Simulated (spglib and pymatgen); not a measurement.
Space group Cc (No. 9); a = 9.6368 Å, b = 16.6240 Å, c = 7.4937 Å, α = γ = 90.00°, β = 90.81°

```csv
atom,site,symmetry,x,y,z
Na,4a,1,0.2886,0.2368,0.8828
Na,4a,1,0.2109,0.0725,0.1868
Na,4a,1,0.2864,0.5775,0.2127
Na,4a,1,0.0062,0.1469,0.7034
Sr,4a,1,0.2117,0.2605,0.3797
Sr,4a,1,0.4947,0.0256,0.8795
Si,4a,1,0.0050,0.6675,0.4969
As,4a,1,0.4984,0.1633,0.1720
As,4a,1,0.2094,0.4046,0.1023
As,4a,1,0.2917,0.0979,0.5888
As,4a,1,0.4970,0.6949,0.0943
```

How many optical modes are there at Γ, of which symmetry, and which show in IR and Raman spectra?

Point group m, 22 atoms in the primitive cell, 66 modes. Γ = 33A' + 33A''. Acoustic: 2A' + A''. IR active: 31A' + 32A''. Raman active: 31A' + 32A''. Silent: none. (Labels as in phonopy's character tables, standard setting.)

The structure is the DFT-relaxed one (GGA, GGA+U or r2SCAN) of Materials Project entry mp-1221154. By spglib and pymatgen, symprec 0.01 Å.
